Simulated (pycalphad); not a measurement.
Computed with pycalphad from the COST 507 light-alloy database (1999), at 1 atm. These are 1990s assessments: newer ones move some temperatures and phases. Phase fractions are per mole of atoms.

Q: Give the equilibrium state of Al-3.23W (at.%) at 730 K.

A: 
```
T = 730.00 K, P = 101325 Pa, N = 1 mol of atoms
G = -28307 J/mol, H = 9665 J/mol, S = 52.02 J/(mol K)  (SER reference)
chemical potentials (J/mol): Al -26420, W -84820
phase             fraction      x(Al)       x(W)
FCC_A1              0.5804     1.0000   4.52e-05
AL12W               0.4196     0.9231     0.0769
```

Q: Give the equilibrium state of Al-3.23W (at.%) at 1050 K.

A: liquid, fraction 0.810, with 0.08 W at.%; AL5W, fraction 0.190, with 16.7 W at.%.

Database names, with the compositions (at.%) that they take in these runs: AL5W: Al 83 W 17; AL12W: Al 92 W 8. FCC_A1 is fcc.
